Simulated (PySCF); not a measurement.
Gas-phase reaction: 2 BI₃ + 6 H → 3 I₂ + B₂H₆

Energies from PySCF (xtb for GFN2), thermal terms from the rigid-rotor harmonic-oscillator model, ideal gas at 1 bar. † marks an energy on the PBE0/def2-TZVP geometry and frequencies; other levels use their own. Open shells (unrestricted): H (multiplicity 2); the rest are closed-shell singlets. GFN2 has no spin-polarisation term. B3LYP is the form with VWN-RPA correlation. I: scalar-relativistic def2 core potential, no spin-orbit coupling. The harmonic model lacks anharmonicity and excited electronic states, which grow with temperature; levels with a mode under 35 cm⁻¹ are left out. Soft modes under 120 cm⁻¹ make the harmonic entropy rough for BI₃.

```tsv
level	ΔE electronic, kJ	ΔH°(298 K), kJ	ΔS°(298 K), J/K	ΔG°(600 K), kJ
B3LYP/def2-TZVP†	-1289	-1174	-375	-939
GFN2-xTB	-1575	-1472	-375	-1237
HF/def2-TZVP†	-958	-844	-375	-609
PBE/def2-TZVP†	-1185	-1070	-375	-835
PBE0/def2-QZVP†	-1205	-1090	-375	-855
PBE0/def2-TZVP	-1189	-1075	-375	-839
r2SCAN/def2-TZVP†	-1193	-1079	-375	-843
```
ΔH° is lowest at GFN2-xTB and highest at HF/def2-TZVP†. No reference value is set beside these.
